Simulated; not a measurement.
Rows from a G0W0 calculation on SnGeH2 (chair-type functionalised monolayer) (G0W0 on PBE, plane waves, PAW; PAW set soft_1; 6×6×1 mesh, 1016 empty bands, screening to 90 eV, PAW set soft_1 files), in eV. Spin-orbit coupling is left out.

| row | k | band | start | Σx | Σc at the solution | Vxc |
| --- | --- | --- | --- | --- | --- | --- |
| A | Γ | c1 | -4.358 | -10.182 | -3.018 | -13.385 |
| B | Γ | c2 | -1.211 | -4.000 | -3.038 | -7.296 |
| C | Γ | v1 | -4.967 | -14.419 | 0.792 | -13.233 |

Q: Give the quasiparticle energies and the shift of each level.

The quasiparticle equation reads E = start + Σx + Σc(E) − Vxc.

| row | E (eV) | shift (eV) |
| --- | --- | --- |
| A | -4.173 | +0.185 |
| B | -0.953 | +0.257 |
| C | -5.362 | −0.395 |

Limits: not at the basis limit; coarse mesh for a sheet; no spin-orbit coupling.

Cost of the run (G0W0, PBE, SnGeH2, 4 atoms, k-mesh 6×6×1, cutoff 420 eV, 1016 empty bands, screening cutoff 90 eV, contour deformation): 7 min of wall time on 8 threads of Intel Xeon Platinum 8581C at 2.10GHz (Emerald Rapids), shared host.

[Runs of the session that timed out or met a known fault of the program may be left out.]

[Cells called generated may have been cut or substituted from an entry of the Crystallography Open Database or the Materials Project.]

[Hosts, paths, dates, database ids (printed as entryN), source tags and the programs' standing remarks are cut or masked in the printed files.]
